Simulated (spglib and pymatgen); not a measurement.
Space group I4/mmm (No. 139); a = 3.8496 Å, b = 3.8496 Å, c = 13.3279 Å, α = 90.00°, β = 90.00°, γ = 90.00°

```tsv
atom	site	symmetry	x	y	z
Tb	4e	4mm	0.0000	0.0000	0.3344
Sb	2a	4/mmm	0.0000	0.0000	0.0000
O	4d	-4m2	0.0000	0.5000	0.2500
```

Q: Which lines does a powder of this crystal give with Cu Kα1 radiation (λ = 1.54056 Å)?

A: Simulated powder pattern, Cu Kα1, λ = 1.54056 Å (kinematic, ideal powder, no thermal factors, no anomalous dispersion; the 30 strongest lines at most, above 1 %, up to 2θ = 90°):

| 2θ (°) | I/Imax (%) | hkl |
|---|---|---|
| 13.28 | 4.4 | (002) |
| 24.04 | 1.4 | (101) |
| 30.71 | 100 | (103) |
| 32.88 | 36 | (110) |
| 40.58 | 10 | (006) |
| 42.86 | 1.3 | (114) |
| 47.18 | 17 | (200) |
| 53.18 | 24 | (116) |
| 57.35 | 34 | (213) |
| 63.95 | 11 | (206) |
| 67.74 | 10 | (109) |
| 68.94 | 5.4 | (220) |
| 77.34 | 7.1 | (303) |
| 78.51 | 6.1 | (310) |
| 83.17 | 5.3 | (226) |
| 86.65 | 11 | (219) |
| 87.82 | 1.4 | (0 0 12) |

Structure: Materials Project mp-755713, relaxed with DFT. (spglib and pymatgen; tolerance 0.01 Å.)
